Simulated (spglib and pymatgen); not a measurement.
Space group P-6 (No. 174); a = b = 8.965 Å, c = 3.636 Å, α = β = 90.00°, γ = 120.00°

| atom | site | symmetry | x | y | z |
|---|---|---|---|---|---|
| Dy | 1a | -6.. | 0.0000 | 0.0000 | 0.0000 |
| Dy | 1f | -6.. | 0.6667 | 0.3333 | 0.5000 |
| Fe | 3j | m.. | 0.3890 | 0.0943 | 0.0000 |
| Fe | 3j | m.. | 0.2137 | 0.3914 | 0.0000 |
| Fe | 3k | m.. | 0.2852 | 0.2349 | 0.5000 |
| Fe | 3k | m.. | 0.1165 | 0.5465 | 0.5000 |
| P | 3j | m.. | 0.6300 | 0.0772 | 0.0000 |
| P | 3k | m.. | 0.0436 | 0.2654 | 0.5000 |
| P | 1c | -6.. | 0.3333 | 0.6667 | 0.0000 |

### Question
Can this crystal be polar, piezoelectric or chiral, and how many independent tensor components has it?

### Answer
| Item | Result |
|---|---|
| Point group | -6 |
| Centre of inversion | no |
| Chiral (Sohncke) group | no |
| Spontaneous polarisation | forbidden |
| Dielectric tensor | 2 independent; non-zero ε11, ε22, ε33 |
| Piezoelectric tensor | 2 independent; non-zero d11, d12, d16, d21, d22, d26 |
| Elastic tensor | 5 independent; non-zero C11, C12, C13, C22, C23, C33, C44, C55, C66 |

(Cartesian frame: a along x, b in the xy plane; Voigt indices.)

The structure is the DFT-relaxed one (GGA, GGA+U or r2SCAN) of Materials Project entry mp-1190791. Worked out with spglib and pymatgen to 0.01 Å.
